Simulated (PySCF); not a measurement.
Ligand exchange on a metal centre used in film growth or etching (Hf OH-NH2). All species are isolated molecules in the gas phase. One relaxed conformer stands for each flexible species; it need not be the lowest.

The LUMO from two functionals at the same geometries (BP86-D3(BJ)/def2-SVP), both in PySCF: PBE-D3(BJ)/def2-TZVP and TPSSh-D3(BJ)/def2-TZVP. 

| species | PBE-D3(BJ)/def2-TZVP (eV) |
|---|---|
| 0 of 4 OH replaced by NH2 ([Hf(OH)4]) | -0.62 |
| 2 of 4 OH replaced by NH2 ([Hf(OH)2(NH2)2]) | -0.65 |
| 3 of 4 OH replaced by NH2 | -0.57 |
| 4 of 4 OH replaced by NH2 ([Hf(NH2)4]) | -0.57 |

### Question
What does TPSSh-D3(BJ)/def2-TZVP give for each?

### Answer

- 0 of 4 OH replaced by NH2 ([Hf(OH)4]): -0.13
- 2 of 4 OH replaced by NH2 ([Hf(OH)2(NH2)2]): -0.16
- 3 of 4 OH replaced by NH2: -0.09
- 4 of 4 OH replaced by NH2 ([Hf(NH2)4]): -0.10
Over these rows, drawn at random from the members with no instability flagged (it was tested for open shells, ions and some series alone), PBE minus TPSSh-D3(BJ): mean -0.48 eV, from -0.48 eV to -0.48 eV.
